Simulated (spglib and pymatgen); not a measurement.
The cell below is in an arbitrary setting: basis, origin, orientation and order of atoms are not standard.

```cif
data_Ba4Cl4O12V4
_chemical_formula_sum 'Ba4 Cl4 O12 V4'
_space_group_name_H-M_alt 'P 1'
_space_group_IT_number 1
_cell_length_a 11.92101
_cell_length_b 14.10744
_cell_length_c 10.65338
_cell_angle_alpha 40.961
_cell_angle_beta 26.663
_cell_angle_gamma 32.326
loop_
_space_group_symop_operation_xyz
  'x, y, z'
loop_
_atom_site_label
_atom_site_type_symbol
_atom_site_fract_x
_atom_site_fract_y
_atom_site_fract_z
_atom_site_occupancy
Ba1 Ba 0.46683 0.72802 0.14125 1
Ba2 Ba 0.77071 0.92414 0.25503 1
Ba3 Ba 0.77071 0.42414 0.64125 1
Ba4 Ba 0.46683 0.22802 0.75503 1
Cl1 Cl 0.79527 0.39958 0.34215 1
Cl2 Cl 0.79527 0.89958 0.55413 1
Cl3 Cl 0.44227 0.25258 0.05413 1
Cl4 Cl 0.44227 0.75258 0.84215 1
O1 O 0.71918 0.73208 0.28523 1
O2 O 0.51836 0.92008 0.11105 1
O3 O 0.03118 0.92008 0.59823 1
O4 O 0.20636 0.73208 0.79805 1
O5 O 0.15111 0.04374 0.58886 1
O6 O 0.15111 0.54374 0.30742 1
O7 O 0.20636 0.23208 0.61105 1
O8 O 0.03118 0.42008 0.78523 1
O9 O 0.08643 0.60842 0.80742 1
O10 O 0.51836 0.42008 0.29805 1
O11 O 0.71918 0.23208 0.09823 1
O12 O 0.08643 0.10842 0.08886 1
V1 V 0.31675 0.37810 0.40882 1
V2 V 0.92079 0.27406 0.98746 1
V3 V 0.92079 0.77406 0.90882 1
V4 V 0.31675 0.87810 0.48746 1
```

**Question.** Reduce this cell to its standard setting and name the space group.

**Answer.** Orthorhombic, point group mmm, Pearson symbol oP24; the primitive cell holds 24 atoms. Sites, in one of the equivalent choices of origin:

Space group Pnma (No. 62); a = 10.653 Å, b = 5.349 Å, c = 7.544 Å, α = β = γ = 90.00°

```
atom  site  symmetry       x       y       z
----  ----  --------  ------  ------  ------
Ba      4c       .m.  0.1931  0.2500  0.0981
V       4c       .m.  0.0393  0.2500  0.5520
Cl      4c       .m.  0.3940  0.2500  0.4265
O       8d         1  0.0935  0.5064  0.4060
O       4c       .m.  0.1407  0.2500  0.7177
```

The structure is the DFT-relaxed one (GGA, GGA+U or r2SCAN) of Materials Project entry mp-559481. Analysis: spglib and pymatgen, 0.01 Å.
